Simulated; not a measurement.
# How many bands does the GW gap of Sb (honeycomb monolayer) need?

Wanted: a G0W0 gap for Sb (honeycomb monolayer) that is converged in bands and cutoff, or an estimate of the limit.

Calculated with an electronic-structure code; G0W0 on PBEsol, plane waves, PAW; PAW set soft_1.

## Step 1: Set-up

The cell holds 2 atoms: 2 Sb. Its edges and angles: a = 4.013 Å, b = 4.013 Å, c = 26.500 Å, α = 90.0°, β = 90.0°, γ = 120.0°. Vacuum lies along c.

The structure was relaxed with PBEsol-D3(BJ). The runs that relaxed it are not among those shown. Spin-orbit coupling is left out unless a step names it. The Coulomb interaction is cut off across the vacuum.

## Step 2: 220 empty bands, screening to 41 eV

G0W0 replaces the xc potential by the self-energy, built once from these orbitals. Only a window of levels is corrected, while the sums run over the empty bands that the input names. This step takes PAW set soft_1 files.

input.yaml

```yaml
crystal:
  lattice:
    - [4.0132348171, 0.0, 0.0]
    - [-2.0066174086, 3.475563303, 0.0]
    - [0.0, 0.0, 26.5]
  atoms:
    - { symbol: Sb, position: [0.3333333333, 0.6666666667, 0.5309548221] }
    - { symbol: Sb, position: [0.6666666667, 0.3333333333, 0.4690451779] }
  periodic: [true, true, false]
kpoints:
  mp_grid: { grid: [6, 6, 1] }
hamiltonian:
  xc: pbesol
  pseudopotentials: { kind: paw, paw: { folder: soft_1 }, xc_functional: pbe }
scf:
  occupations: { method: fixed }
gw:
  n_empty_bands: 220
  ecut_chi: 41
  qp_bands: [v2, c2]
  qp_kpoints: band_edges
  screening: { model: contour_deformation }
```

Command:

```
> dft run input.yaml --threads 8 --pin off --max-ram 17510MiB --backend cpu --events-out ev --progress --plain --runs-dir out
```

Numbers of over 12 decimals in the logs are rounded to 6 here.

The program printed:

```text
Engine: dft, aarch64-unknown-linux-gnu
Pseudopotentials: kind: paw
Pseudopotential: Sb, paw, valence charge 15, recommended cutoff 420 eV (normal), soft_1/Sb.paw
Functional definition: PBEsol
  exchange = pbesol_x
  correlation = pbesol_c
Crystal: 2 atoms, lattice volume = 369.629 Å³
Basis set: ecut = 420 eV, 7277 PW (Γ)
Bands: 19, of which v1, the nominal top of the filled ones, is band 15 counted from 1 (14 counted from 0)
Symmetry: 12 space group operations
Space group: P-3m1 (ITA 164), of the structure as read, at distance tolerance 7.2e-5 Å
k-points: 7 of 36
Non-local potential: Sb, projectors of the file, l = 0: 2, l = 1: 2, l = 2: 2, l = 3: 1
PAW form: soft (Blöchl's): semilocal exchange-correlation on the pseudo side does not see the compensation charge
PAW frozen core: Sb, regenerated for the run's functional, and the local potential with it (the file was generated under x = pbe(κ = 0.804, μ = 0.219515), c = pbe(β = 0.066725))
PAW one-centre angular grid: Sb, 590 points (default); XC on 64 Gauss nodes
Initial density: superposition of atomic densities (neutral atoms: chi_scale 0, normalization atom)
Initial wavefunctions: pseudopotential atomic-orbital guess
Functional: x = pbesol(κ = 0.804, μ = 0.123457), c = pbesol(β = 0.046)
iter 1 solved again at ethr=8.70e-4 eV; its pass at ethr=3.10e-3 eV (dr2=2.61e-1 eV) is discarded
SCF iter   1: F=—  HF=-12815.995665 eV  |F-HF|=—  |Δ(HF+E_count)|=         —  Δρ=8.04e-3  dr2=2.67e-1  ethr=8.70e-4  ⟨swp⟩=2.1  Hψ=924  notcnv=0  defer=11
preconditioner: auto → none  [insulator: Δε(μ)=1.218 eV  Ē_g=8.212 eV  n_scr=14 (ndim 8)  ℏωp=6.1 eV  f_vac=0.763  ε∞_Penn≈1.6]
SCF iter   2: F=—  HF=-12815.941022 eV  |F-HF|=—  |Δ(HF+E_count)|=   5.46e-2  Δρ=3.78e-3  dr2=4.03e-2  ethr=8.70e-4  ⟨swp⟩=3.0  Hψ=190  notcnv=0  defer=13
SCF iter   3: F=—  HF=-12815.937546 eV  |F-HF|=—  |Δ(HF+E_count)|=   3.48e-3  Δρ=1.14e-3  dr2=6.99e-3  ethr=1.34e-4  ⟨swp⟩=3.7  Hψ=345  notcnv=0  defer=12
SCF iter   4: F=—  HF=-12815.935703 eV  |F-HF|=—  |Δ(HF+E_count)|=   1.84e-3  Δρ=3.37e-4  dr2=1.47e-4  ethr=2.33e-5  ⟨swp⟩=4.9  Hψ=321  notcnv=0  defer=13
SCF iter   5: F=—  HF=-12815.935725 eV  |F-HF|=—  |Δ(HF+E_count)|=   2.14e-5  Δρ=4.76e-5  dr2=5.95e-6  ethr=4.89e-7  ⟨swp⟩=3.6  Hψ=293  notcnv=0  defer=12
SCF iter   6: F=—  HF=-12815.935723 eV  |F-HF|=—  |Δ(HF+E_count)|=   1.46e-6  Δρ=6.37e-6  dr2=1.22e-7  ethr=1.98e-8  ⟨swp⟩=2.7  Hψ=265  notcnv=0  defer=12
SCF iter   7: F=-12815.935723 eV  HF=-12815.935723 eV  |F-HF|=1.94e-9  |Δ(HF+E_count)|=   2.00e-8  Δρ=1.66e-6  dr2=8.33e-9  ethr=3.33e-10  ⟨swp⟩=15.1  Hψ=863  notcnv=0
SCF 1 converged in 7 iterations: F = -12815.935723 eV  dr2 = 8.33e-9
  greatest PAW one-centre occupation: 0.996 electrons in one spin orbital (limit 2), on the Sb atom at site 1 (counted from 0), in its partial waves of l = 2
NSCF: frozen V_eff on 7 k-points
G₀W₀ screening: q 1/7
[... further progress lines ...]
SCF converged after 7 iterations
Free energy (F): -12815.935723 eV
Harris-Foulkes:  -12815.935723 eV  (|F-HF|=1.94e-9)
Internal energy: -12815.935723 eV  (E = F + TS)
E sigma→0 (E₀):  -12815.935723 eV
Fermi energy:    -4.676050 eV
--- Per-component energies (eV) ---
  E_band       = -758.242717
  E_kinetic    = 326.171885
  E_local      = -35476.997746  (includes V_loc(G=0)·N_el)
  E_nonlocal   = 783.045748
  E_hartree    = 17252.545141
  E_xc         = -195.642674
  E_vxc        = -180.457668  (∫ρ·V_xc dr)
  E_paw        = -8935.694112  (= ΣΔE_a)
  E_vpaw       = -715.097628  (= ΣTr[D̂ρ^β])
  E_aug_tail   = 0.000261  (compensation charges beyond the density's cutoff)
  E_ewald      = 13429.972064
  E_core_change = 0.663710  (= ΣΔE_core)
  E_smearing   = -0.000000  (= −TS)
  E_closure    = 0.000000  (closes the sum)
  Σ components = -12815.935723   (vs F -12815.935723, Δ=0.00e0)
--- Band table (eV; the first three rows and the last of 7) ---
  k-point 0: bands = [... 11 lower, -11.2837, -5.6179, -4.6761, -4.6761, -2.9496, -1.8562, -1.8562, -0.4945]
  k-point 1: bands = [... 11 lower, -11.2496, -6.6632, -5.4820, -5.2871, -2.9595, -1.3428 (-1.3428°), -1.2687, -0.1194]
  k-point 2: bands = [... 11 lower, -11.7430, -8.0747, -6.0824, -5.7394, -3.5968, -1.7387, -1.0934, 0.6132]
  k-point 6: bands = [... 11 lower, -13.4115, -8.5944, -6.7504, -6.7504, -3.5003, -1.1840, -1.1840, 1.8467]
  ° read free of the cell's end (the report's vacuum.weakly_bound_levels)
--- G₀W₀: contour deformation, 6 samples at zero and on the imaginary axis and 2 off it, 36 q-points, 220 empty bands' worth ---
  eigenvalues of the whole cell's RPA ε∞ on this k-mesh (on a slab, of 1 + 4πα/V) = 1.1602, 4.6693, 4.6693; static W/v taken at q = 0 is 0.439362
  bands read: the sum over 235 bands ends inside a degenerate multiplet in 1 slot, whose members it reads at an even weight; the widest, k=6: bands 235 to 236 (counted from 1) at 1/2 each
  gw.qp_kpoints: band_edges: 6 of 7 stored k-points solved, in 1 pass; an edge of the gap read off the rows below is read off those points alone
    valence top: of the k-points left out ik 4 came nearest to being solved in a further pass, in band 15 (counted from 1, as in the quasiparticle table): it holds the edge there only if its correction is more favourable than any solved in that band by at least 0.755 eV; those differ by 0.222 eV
    conduction bottom: of the k-points left out ik 4 came nearest to being solved in a further pass, in band 16 (counted from 1, as in the quasiparticle table): it holds the edge there only if its correction is more favourable than any solved in that band by at least 0.947 eV; those differ by 0.299 eV
    ik  band        ε_KS         Σx   Σc(E_QP)       V_xc       Z   E_QP_lin       E_QP  E_QP is
     0    14     -4.6761   -14.9599     0.8289   -14.1134  0.7288    -4.6937    -4.6937  root
     0    15     -4.6761   -14.9599     0.8289   -14.1134  0.7288    -4.6937    -4.6937  root
     0    16     -2.9496    -9.0112    -3.1900   -13.0042  0.7409    -2.1186    -2.1466  root
     0    17     -1.8562    -9.0957    -3.4469   -13.2838  0.6987    -1.0850    -1.1151  root
     1    14     -5.4820   -12.9204     1.2749   -11.3230  0.7093    -5.8087    -5.8044  root
     1    15     -5.2871   -14.7603     1.0179   -13.6684  0.7224    -5.3613    -5.3612  root
     1    16     -2.9595    -8.4690    -3.0584   -12.2024  0.7279    -2.2647    -2.2845  root
     1    17     -1.3428    -9.1414    -3.6483   -13.5540  0.6857    -0.5622    -0.5786  root
     2    14     -6.0824   -14.7850     1.3722   -13.2713  0.7104    -6.2246    -6.2239  root
     2    15     -5.7394   -13.9345     1.2757   -12.4369  0.7072    -5.9634    -5.9613  root
     2    16     -3.5968    -7.6351    -2.7675   -10.9379  0.7352    -3.0509    -3.0616  root
     2    17     -1.7387    -6.8075    -3.5061   -10.8544  0.7086    -1.1827    -1.1979  root
     3    14     -6.4531   -13.6984     1.5273   -11.9080  0.6884    -6.7192    -6.7162  root
     3    15     -6.3862   -14.8209     1.5142   -13.1436  0.7059    -6.5501    -6.5492  root
     3    16     -3.1708    -7.9251    -3.0638   -11.5816  0.7324    -2.5639    -2.5782  root
     3    17     -2.4755    -6.9395    -3.0462   -10.4813  0.7188    -1.9676    -1.9799  root
     5    14     -7.2732   -14.2100     1.9063   -12.0608  0.6738    -7.5193    -7.5160  root
     5    15     -6.0927   -14.1131     1.4276   -12.4581  0.6998    -6.3226    -6.3201  root
     5    16     -2.8373    -7.3045    -3.0032   -10.8463  0.7223    -2.2858    -2.2987  root
     5    17     -2.0122    -7.3795    -3.3201   -11.2865  0.7067    -1.4143    -1.4254  root
     6    14     -6.7504   -14.3419     1.7444   -12.3580  0.6839    -6.9932    -6.9898  root
     6    15     -6.7504   -14.3419     1.7444   -12.3580  0.6839    -6.9932    -6.9898  root
     6    16     -3.5003    -7.0143    -2.8648   -10.3829  0.7286    -2.9869    -2.9967  root
     6    17     -1.1840    -7.0407    -3.5767   -11.2074  0.6902    -0.6034    -0.5940  root
```

Elapsed: 18 s, on 8 threads of Arm Neoverse V2, shared host; peak memory 2 GiB; 2.2 min of CPU time.

Reading the cycles: dr2 is the Hartree energy of the density residual (eV), the measure of convergence; HF is the Harris–Foulkes estimate of the energy, which meets the free energy F at convergence.

Numbers from this step:

```
bands summed                                 : 235
plane waves in the screening matrix          : 219
q-points in the mesh                         : 36
G0W0 gap on the mesh                         : 1.632 eV
k of the valence top                         : 0, 0, 0
k of the conduction bottom                   : 0, 0.3333, 0
starting gap on the mesh                     : 1.079 eV
Z at the valence top                         : 0.7288
Z at the conduction bottom                   : 0.7352
least direct G0W0 gap on the computed points : 2.547 eV
```

The gap on the mesh goes from 1.08 eV to 1.63 eV, a correction of +0.55 eV. Between the two edge states, bare exchange in place of the xc potential would open the gap by 4.15 eV, and correlation takes back 3.60 eV.

## Step 3: 545 empty bands, screening to 75 eV

Bands and screening cutoff are moved together, since each hides the error of the other.

Changes to input.yaml since step 2:

```diff
@@ -16,5 +16,6 @@
   occupations: { method: fixed }
+  convergence: { dr2_threshold: 1.0e-10 }
 gw:
-  n_empty_bands: 220
-  ecut_chi: 41
+  n_empty_bands: 545
+  ecut_chi: 75.0
   qp_bands: [v2, c2]
```

The program printed:

```text
[...]
Crystal: 2 atoms, lattice volume = 369.629 Å³
Basis set: ecut = 420 eV, 7277 PW (Γ)
Bands: 19, of which v1, the nominal top of the filled ones, is band 15 counted from 1 (14 counted from 0)
[... 1 set-up line left out ...]
[...]
k-points: 7 of 36
[...]
SCF iter   9: F=-12815.935723 eV  HF=-12815.935723 eV  |F-HF|=9.09e-12  |Δ(HF+E_count)|=  6.18e-11  Δρ=2.72e-8  dr2=2.43e-12  ethr=1.00e-12  ⟨swp⟩=15.4  Hψ=867  notcnv=0
SCF 1 converged in 9 iterations: F = -12815.935723 eV  dr2 = 2.43e-12
[...]
NSCF: frozen V_eff on 7 k-points
G₀W₀ screening: q 1/7
[... further progress lines ...]
SCF converged after 9 iterations
Free energy (F): -12815.935723 eV
[...]
Internal energy: -12815.935723 eV  (E = F + TS)
E sigma→0 (E₀):  -12815.935723 eV
Fermi energy:    -4.676114 eV
[...]
--- Band table (eV; the first three rows and the last of 7) ---
  k-point 0: bands = [... 11 lower, -11.2837, -5.6180, -4.6761, -4.6761, -2.9497, -1.8563, -1.8563, -0.4945]
  k-point 1: bands = [... 11 lower, -11.2497, -6.6632, -5.4821, -5.2872, -2.9596, -1.3429 (-1.3429°), -1.2688, -0.1194]
  k-point 2: bands = [... 11 lower, -11.7431, -8.0748, -6.0825, -5.7395, -3.5969, -1.7387, -1.0934, 0.6132]
  k-point 6: bands = [... 11 lower, -13.4116, -8.5945, -6.7505, -6.7505, -3.5004, -1.1841, -1.1841, 1.8467]
  ° read free of the cell's end (the report's vacuum.weakly_bound_levels)
[...]
0    14     -4.6761   -14.9599     0.4725   -14.1134  0.7250    -5.0546    -5.0501  root
     0    15     -4.6761   -14.9599     0.4725   -14.1134  0.7250    -5.0546    -5.0501  root
     0    16     -2.9497    -9.0111    -3.4562   -13.0042  0.7398    -2.4017    -2.4128  root
     0    17     -1.8563    -9.0957    -3.7092   -13.2838  0.6956    -1.3654    -1.3775  root
     1    14     -5.4821   -12.9204     1.0393   -11.3230  0.7073    -6.0540    -6.0401  root
     1    15     -5.2872   -14.7603     0.6896   -13.6684  0.7192    -5.6953    -5.6895  root
     1    16     -2.9596    -8.4690    -3.2914   -12.2024  0.7262    -2.5100    -2.5176  root
     1    17     -1.3429    -9.1414    -3.9277   -13.5540  0.6822    -0.8556    -0.8580  root
[...]
6    14     -6.7505   -14.3419     1.4957   -12.3580  0.6817    -7.2513    -7.2387  root
     6    15     -6.7505   -14.3419     1.4957   -12.3580  0.6817    -7.2513    -7.2387  root
     6    16     -3.5004    -7.0143    -3.0338   -10.3829  0.7275    -3.1617    -3.1656  root
     6    17     -1.1841    -7.0407    -3.7916   -11.2074  0.6902    -0.8166    -0.8091  root
```

Elapsed: 92 s, on 8 threads; peak memory 5.6 GiB; 12 min of CPU time.

This step gave:

- bands summed: 560
- plane waves in the screening matrix: 535
- q-points in the mesh: 36
- G0W0 gap on the mesh: 1.795 eV
- k of the valence top: 0, 0, 0
- k of the conduction bottom: 0, 0.3333, 0
- starting gap on the mesh: 1.079 eV
- Z at the valence top: 0.7250
- Z at the conduction bottom: 0.7340
- least direct G0W0 gap on the computed points: 2.637 eV

Against the run with 6×6×1 mesh, 220 empty bands, screening to 41 eV, PAW set soft_1 files, the gap moves by +0.16 eV.

## Step 4: Convergence and cost

Times are wall times on 8 threads of Arm Neoverse V2, shared host, good to a factor of about two.

```
 mesh           files            frequency  bands summed  cutoff (eV)  start (eV)  G0W0 (eV)  time  host memory (GiB)
6×6×1  PAW set soft_1  contour deformation           235           41       1.079      1.632  18 s                2.0
6×6×1  PAW set soft_1  contour deformation           560           75       1.079      1.795  92 s                5.6
```

How the two edges are built up, in eV (the quasiparticle level is the starting level plus Σx plus Σc less Vxc):

```
      run               edge  start      Σx     Σc     Vxc     Z     QP
235 bands        valence top  -4.68  -14.96   0.83  -14.11  0.73  -4.69
235 bands  conduction bottom  -3.60   -7.64  -2.77  -10.94  0.74  -3.06
560 bands        valence top  -4.68  -14.96   0.47  -14.11  0.72  -5.05
560 bands  conduction bottom  -3.60   -7.64  -2.96  -10.94  0.73  -3.26
```

## Step 5: Outcome

```json
{"235 bands, 41 eV": "1.632 eV", "560 bands, 75 eV": "1.795 eV", "estimated limit in bands and cutoff": "1.91 eV", "mesh and start": "6×6×1, PBEsol"}
```

A line in one over the bands through the two rungs gives 1.91 eV, +0.12 eV from the top rung; with two points alone it is an unchecked estimate. The rungs stand 0.28 eV (235 bands) and 0.12 eV (560 bands) from it. From 235 to 560 bands the gap moves by +0.16 eV while the time grows 5.3-fold. Σc changes by −0.36 eV at the valence top and −0.19 eV at the conduction bottom, so both edges matter. The mesh in the plane is coarse for a sheet; gap and any exciton binding can still move on denser ones. The many-body steps are scalar-relativistic: spin-orbit coupling is not in them.

[Paths, hosts, dates, memory and timing lines, banners, echoed tables and standing remarks are left out of the program output.]

[Logs are printed without paths, hosts, clocks, repeated set-up lines and the standing remarks that a program may print on its own settings, such as how far it seeks lower states.]

[Runs of the session that timed out or met a known fault of the program may be left out.]

[Cells called generated may have been cut or substituted from an entry of the Crystallography Open Database or the Materials Project.]

[Hosts, paths, dates, database ids (printed as entryN), source tags and the programs' standing remarks are cut or masked in the printed files.]
